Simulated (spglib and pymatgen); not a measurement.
Sr$_{2}$CaReO$_{6}$: one structure

Sr2CaReO6: monoclinic, a = 5.8366 Å, b = 5.9005 Å, c = 10.0994 Å, α = 90.00°, β = 125.10°, γ = 90.00°.

Task: Compute d for (111) and (123) and their interplanar angle.

Result: d(111) = 2.932 Å, d(123) = 1.627 Å, angle between normals 14.0°; both lie in the zone [1 -2 1].

Task: Compute d for (0 3 -2) and (2 2 -1) and their interplanar angle.

Result: d(0 3 -2) = 1.776 Å, d(2 2 -1) = 2.014 Å, angle between normals 59.2°; both lie in the zone [1 -4 -6].

Task: Compute d for (0 2 -1) and (3 3 -2) and their interplanar angle.

Result: d(0 2 -1) = 2.778 Å, d(3 3 -2) = 1.365 Å, angle between normals 53.2°; both lie in the zone [-1 -3 -6].

The structure is the DFT-relaxed one (GGA, GGA+U or r2SCAN) of Materials Project entry mp-1188807. (spglib and pymatgen; tolerance 0.01 Å.)
